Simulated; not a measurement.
DFT, PBE, plane waves, the program's default PAW files: CuH6BrN2, supercell, atoms displaced (from the phase in space group 15, mp-866097) (H12N4Cu2Br2), 20 atoms, spin-polarised from a ferromagnetic start (1 μB on Cu), ending non-magnetic. Basis and mesh were picked for this test and aren't claimed converged.

cell: 7.25, 7.25, 5.81 Å; 101.1, 101.1, 125.2°
distance to the nearest atom: 0.95 to 2.45 Å
task: single point
k mesh: 4×4×4
hamiltonian.xc: pbe
kind of files: paw
scf.occupations.method: fermi_dirac
scf.occupations.width: 0.05 eV
output.forces: true
magnetization.spin_polarized: true
binding of workers (--pin): off
k-point pools (--kpoint-pools): 1
memory maximum (--max-ram): 8GiB
accuracy: medium (default)
basis.precision: auto (default)
basis.xc_grid: 2 (default)
scf.eigensolver.kind: auto (default)
scf.convergence.dr2_threshold: 1e-07 (default)
scf.lower_state_search: light (default)
k-points after symmetry (for each spin): 36
bands at the start: 63
electrons: 84
plane waves at Γ: 4427
cutoff (eV): 420
FFT grid: 50×50×40
symmetry operations: 1

Settings of this run: scf.mixing.algorithm = anderson, scf.mixing.preconditioner = auto, scf.mixing.ndim = 1, scf.algorithm = auto; 4 threads.

| iteration | dr2 (eV) | Hψ |
|---|---|---|
| 1 | 4.00e1 | 20235 |
| 2 | 7.50e0 | 9508 |
| 3 | 3.26e0 | 7908 |
| 4 | 1.62e0 | 5685 |
| 5 | 8.70e-1 | 3868 |
| 6 | 4.87e-1 | 5087 |
| 7 | 2.78e-1 | 4295 |
| 8 | 1.64e-1 | 3759 |
| 9 | 9.74e-2 | 4499 |
| 10 | 5.86e-2 | 3825 |
| 11 | 3.56e-2 | 3445 |
| 12 | 2.17e-2 | 3450 |
| 13 | 1.33e-2 | 3552 |
| 14 | 8.16e-3 | 3565 |
| … | … | … |
| 25 | 5.28e-5 | 3761 |
| 26 | 3.43e-5 | 3469 |
| 27 | 2.23e-5 | 3489 |
| 28 | 1.46e-5 | 3477 |
| 29 | 9.54e-6 | 3454 |
| 30 | 6.26e-6 | 3444 |
| 31 | 4.12e-6 | 3444 |
| 32 | 2.71e-6 | 3447 |
| … | … | … |
| 42 | 4.47e-8 | 8359 |
| 43 | 2.98e-8 | 8311 |
| 44 | 1.99e-8 | 8283 |
| 45 | 1.33e-8 | 8267 |
| 46 | 8.89e-9 | 8266 |
| 47 | 5.94e-9 | 8266 |
| 48 | 3.97e-9 | 8266 |
| 49 | 2.66e-9 | 8266 |

It converged after 49 SCF iterations (all cycles of the run, searches included).

**Question.** Which change of one setting makes this cycle converge in far fewer steps?

**Answer.** One answer among several that fit: scf.mixing.ndim = 16 (18 SCF iterations (all cycles of the run, searches included)) or scf.mixing.ndim = not set (19 SCF iterations (all cycles of the run, searches included)), all else kept. The other changes of this size gave: scf.mixing.ndim = 4 (22). The first change moves the result by: energy under 0.001 meV/atom, forces (largest component) 0.0087 meV/Å, magnetization equal as printed, absolute magnetization under 0.001 μB/atom. Counts are of single runs.

Keys are those of the program.
